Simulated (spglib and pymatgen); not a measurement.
Simulated powder pattern, Co Kα, λ = 1.79026 Å (kinematic, ideal powder, no thermal factors, no anomalous dispersion; the 14 strongest lines at most, above 1 %, up to 2θ = 90°):

| 2θ (°) | I/Imax (%) |
|---|---|
| 16.99 | 9.7 |
| 29.65 | 8.7 |
| 34.37 | 58 |
| 38.58 | 18 |
| 42.43 | 100 |
| 46.02 | 27 |
| 49.40 | 83 |
| 52.62 | 9.6 |
| 58.68 | 16 |
| 61.57 | 17 |
| 72.45 | 48 |
| 75.06 | 5.3 |
| 82.71 | 17 |
| 87.73 | 30 |

Problem. To which candidate does the pattern belong?
A) Tb2In16Pt7, Cmmm (No. 65), a = 12.3603 Å, b = 20.2719 Å, c = 4.4661 Å, α = β = γ = 90.00°
B) Tb4Ga12Pt, Im-3m (No. 229), a = b = c = 8.5685 Å, α = β = γ = 90.00°
C) Tb2Pt2O7, Fd-3m, origin choice 1 (No. 227), a = b = c = 10.2214 Å, α = β = γ = 90.00°
D) TbGa2Ni3, P-62m (No. 189), a = b = 8.7144 Å, c = 4.0421 Å, α = β = 90.00°, γ = 120.00°

Solution. B, Tb4Ga12Pt, Im-3m (No. 229), a = b = c = 8.5685 Å, α = β = γ = 90.00°

Other candidates: Tb2In16Pt7, DFT-relaxed, Materials Project mp-570630; TbGa2Ni3, DFT-relaxed, Materials Project mp-1217547; Tb2Pt2O7, DFT-relaxed, Materials Project mp-754768.

The structure is the DFT-relaxed one (GGA, GGA+U or r2SCAN) of Materials Project entry mp-568053. Worked out with spglib and pymatgen to 0.01 Å.
